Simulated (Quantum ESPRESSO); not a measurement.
# Worked example: self-consistent single point of HfTlCuSe₃ (Cmcm, 12 atoms in the cell) in Quantum ESPRESSO

Level of theory: PBEsol, GBRV 1.5 ultrasoft (PBESOL) pseudopotentials (plane waves; Quantum ESPRESSO 7.5).

This input was run:

```fortran
&CONTROL
 calculation = 'scf',
 prefix = 'HfTlCuSe3',
 outdir = './work',
 pseudo_dir = './',
 tprnfor = .true.,
 tstress = .true.,
/
&SYSTEM
 ibrav = 9,
 A = 3.85306000,
 B = 14.90812000,
 C = 10.14654000,
 nat = 12,
 ntyp = 4,
 ecutwfc = 50,
 ecutrho = 400,
 occupations = 'smearing',
 smearing = 'gaussian',
 degauss = 0.0036749,
/
&ELECTRONS
 conv_thr = 1.0d-10,
 mixing_beta = 0.3,
/
ATOMIC_SPECIES
Hf   178.4900  hf_pbesol_v1.uspp.F.UPF
Tl   204.3800  tl_pbesol_v1.2.uspp.F.UPF
Cu    63.5460  cu_pbesol_v1.2.uspp.F.UPF
Se    78.9710  se_pbesol_v1.uspp.F.UPF
ATOMIC_POSITIONS {crystal}
Hf    0.00000000    0.00000000   -0.50000000
Hf    0.00000000    0.00000000    0.00000000
Tl   -0.75187000    0.24813000   -0.25000000
Tl   -0.24813000    0.75187000   -0.75000000
Cu   -0.53550000    0.46450000   -0.75000000
Cu   -0.46450000    0.53550000   -0.25000000
Se   -0.37648000    0.62352000   -0.04877000
Se   -0.62352000    0.37648000   -0.95123000
Se   -0.62352000    0.37648000   -0.54877000
Se   -0.37648000    0.62352000   -0.45123000
Se   -0.93343000    0.06657000   -0.75000000
Se   -0.06657000    0.93343000   -0.25000000
K_POINTS {automatic}
4 4 2  0 0 0
```

Output (repeated stretches shortened):

```
     G-vector sticks info
     --------------------
     sticks:   dense  smooth     PW     G-vecs:    dense   smooth      PW
     Sum        3271    1635    475               265689    93993   15325

     bravais-lattice index     =            9
     lattice parameter (alat)  =       7.2812  a.u.
     unit-cell volume          =    1966.5873 (a.u.)^3
     number of atoms/cell      =           12
     number of atomic types    =            4
     number of electrons       =       124.00
     number of Kohn-Sham states=           74
     kinetic-energy cutoff     =      50.0000  Ry
     charge density cutoff     =     400.0000  Ry
     scf convergence threshold =      1.0E-10
     mixing beta               =       0.3000
     number of iterations used =            8  plain     mixing
     Exchange-correlation= SLA  PW   PSX  PSC
                           (   1   4  10   8   0   0   0)

     crystal axes: (cart. coord. in units of alat)
               a(1) = (   0.500000   1.934582   0.000000 )
               a(2) = (  -0.500000   1.934582   0.000000 )
               a(3) = (   0.000000   0.000000   2.633372 )

     reciprocal axes: (cart. coord. in units 2 pi/alat)
               b(1) = (  1.000000  0.258454 -0.000000 )
               b(2) = ( -1.000000  0.258454  0.000000 )
               b(3) = (  0.000000 -0.000000  0.379741 )

     ./hf_pbesol_v1.uspp.F.UPF
     Pseudo is Ultrasoft + core correction, Zval = 12.0
     Using radial grid of  921 points,  8 beta functions with:
     Q(r) pseudized with  6 coefficients,  rinner =    1.200   1.200   1.200
                                                       1.200   1.200   1.200
                                                       1.200

     ./tl_pbesol_v1.2.uspp.F.UPF
     Pseudo is Ultrasoft + core correction, Zval = 13.0
     Using radial grid of  899 points,  6 beta functions with:
   [... lines left out ...]
         6        Cu     tau(   6) = (  -0.5000000   0.1373553  -0.6583430  )
         7        Se     tau(   7) = (  -0.5000000   0.4779191  -0.1284295  )
         8        Se     tau(   8) = (  -0.5000000  -0.4779191  -2.5049424  )
         9        Se     tau(   9) = (  -0.5000000  -0.4779191  -1.4451155  )
        10        Se     tau(  10) = (  -0.5000000   0.4779191  -1.1882564  )
        11        Se     tau(  11) = (  -0.5000000  -1.6770116  -1.9750289  )
        12        Se     tau(  12) = (  -0.5000000   1.6770116  -0.6583430  )

     number of k points=    14  Gaussian smearing, width (Ry)=  0.0037
                       cart. coord. in units 2pi/alat
        k(    1) = (   0.0000000   0.0000000   0.0000000), wk =   0.0625000
        k(    2) = (   0.0000000   0.0000000  -0.1898706), wk =   0.0625000
        k(    3) = (  -0.2500000   0.0646134   0.0000000), wk =   0.2500000
   [... 11 lines left out ...]

     Dense  grid:   265689 G-vectors     FFT dimensions: (  96,  96, 128)

     Smooth grid:    93993 G-vectors     FFT dimensions: (  72,  72,  90)

     Initial potential from superposition of free atoms

     starting charge     117.9908, renormalised to     124.0000

     negative rho (up, down):  3.294E-01 0.000E+00
     Self-consistent Calculation

     iteration #  1     ecut=    50.00 Ry     beta= 0.30
     Davidson diagonalization with overlap
     ethr =  1.00E-02,  avg # of iterations =  3.9

     negative rho (up, down):  3.216E-01 0.000E+00

     total energy              =   -1655.48871564 Ry
     estimated scf accuracy    <      47.07465447 Ry

     iteration #  2     ecut=    50.00 Ry     beta= 0.30
     Davidson diagonalization with overlap
     ethr =  1.00E-02,  avg # of iterations =  3.8

     negative rho (up, down):  3.209E-01 0.000E+00

     total energy              =   -1674.63777963 Ry
     estimated scf accuracy    <      27.28042998 Ry

     iteration #  3     ecut=    50.00 Ry     beta= 0.30
     Davidson diagonalization with overlap
     ethr =  1.00E-02,  avg # of iterations =  2.0

     negative rho (up, down):  3.220E-01 0.000E+00

     total energy              =   -1673.36302791 Ry
     estimated scf accuracy    <       7.51333116 Ry

   [... 18 blocks of this kind left out ...]

     iteration # 22     ecut=    50.00 Ry     beta= 0.30
     Davidson diagonalization with overlap
     ethr =  5.29E-12,  avg # of iterations =  2.6

     negative rho (up, down):  3.267E-01 0.000E+00

     total energy              =   -1674.06852628 Ry
     estimated scf accuracy    <          2.2E-09 Ry

     iteration # 23     ecut=    50.00 Ry     beta= 0.30
     Davidson diagonalization with overlap
     ethr =  1.78E-12,  avg # of iterations =  4.1

     negative rho (up, down):  3.267E-01 0.000E+00
     End of self-consistent calculation

          k = 0.0000 0.0000 0.0000 ( 11761 PWs)   bands (ev):

  -103.5325-103.5325 -61.1550 -61.1550 -61.0619 -61.0619 -61.0578 -61.0578
   -54.7351 -54.7351 -23.3765 -23.3733 -23.3146 -23.3114 -23.2835 -23.2834
    -5.5367  -4.8659  -4.7888  -4.4796  -4.4280  -4.3013  -2.9904  -2.9870
    -2.8493  -2.8376  -2.8328  -2.8322  -2.8320  -2.8311  -2.8194  -2.7591
     1.5457   1.8598   2.9019   3.1126   3.9160   4.0195   4.1734   4.4160
     4.7224   4.8388   4.9369   5.0174   5.2289   5.3298   5.3687   5.4226
     5.5748   5.7616   6.1652   6.2451   6.5697   6.5704   6.8046   7.3114
     7.3862   7.4153   7.4570   7.8259   7.9670   8.4130   8.8098   8.9358
     9.8701   9.9119  10.1635  10.8172  10.9703  10.9830  11.2935  11.2980
    11.8667  11.9595

          k = 0.0000 0.0000-0.1899 ( 11760 PWs)   bands (ev):

  -103.5325-103.5325 -61.1550 -61.1550 -61.0619 -61.0619 -61.0578 -61.0578
   -54.7351 -54.7351 -23.3749 -23.3749 -23.3130 -23.3130 -23.2835 -23.2835
    -5.3114  -5.3114  -4.5438  -4.5438  -4.3428  -4.3428  -2.9891  -2.9891
    -2.8352  -2.8352  -2.8317  -2.8317  -2.8300  -2.8300  -2.7999  -2.7999
     1.6403   1.6403   3.2351   3.2351   3.8034   3.8034   4.1910   4.1910
     4.8182   4.8182   5.0644   5.0644   5.1568   5.1568   5.5709   5.5709
     5.7549   5.7549   5.9311   5.9311   6.9141   6.9141   6.9531   6.9531
     7.1552   7.1552   7.7121   7.7121   8.0271   8.0271   9.0161   9.0161
    10.1053  10.1053  10.4520  10.4520  10.5579  10.5579  11.7626  11.7626
    12.0990  12.0991

   [... 12 blocks of this kind left out ...]

     the Fermi energy is     8.6288 ev

!    total energy              =   -1674.06852628 Ry
     estimated scf accuracy    <          2.2E-11 Ry
     smearing contrib. (-TS)   =      -0.00000000 Ry
     internal energy E=F+TS    =   -1674.06852628 Ry

     The total energy is F=E-TS. E is the sum of the following terms:
     one-electron contribution =   -1077.20855211 Ry
     hartree contribution      =     595.12376297 Ry
     xc contribution           =    -527.33720017 Ry
     ewald contribution        =    -664.64653697 Ry

   [... lines left out ...]

     Forces acting on atoms (cartesian axes, Ry/au):

     atom    1 type  1   force =     0.00000000   -0.00000000    0.00000000
     atom    2 type  1   force =    -0.00000000    0.00000000    0.00000000
     atom    3 type  2   force =    -0.00000000   -0.00163303    0.00000000
     atom    4 type  2   force =     0.00000000    0.00163303    0.00000000
     atom    5 type  3   force =     0.00000000    0.00085383    0.00000000
     atom    6 type  3   force =     0.00000000   -0.00085383    0.00000000
     atom    7 type  4   force =    -0.00000000   -0.00822491   -0.00379049
     atom    8 type  4   force =     0.00000000    0.00822491    0.00379049
     atom    9 type  4   force =     0.00000000    0.00822491   -0.00379049
     atom   10 type  4   force =     0.00000000   -0.00822491    0.00379049
     atom   11 type  4   force =     0.00000000   -0.00737944    0.00000000
     atom   12 type  4   force =     0.00000000    0.00737944    0.00000000

     Total force =     0.021066     Total SCF correction =     0.000011

     negative rho (up, down):  3.267E-01 0.000E+00
          total   stress  (Ry/bohr**3)                   (kbar)     P=      -32.45
  -0.00019620  -0.00000000   0.00000000          -28.86       -0.00        0.00
  -0.00000000  -0.00022590   0.00000000           -0.00      -33.23        0.00
   0.00000000   0.00000000  -0.00023963            0.00        0.00      -35.25

   JOB DONE.
```

The run converged in 23 iterations.

The starting cell comes from a database of computed structures (which also holds hypothetical and non-ambient phases and stackings), without a prior relaxation at this level. With a pressure of about -3 GPa the cell is away from its equilibrium volume at this level.

Cost on one core of a shared machine: roughly 20 min.
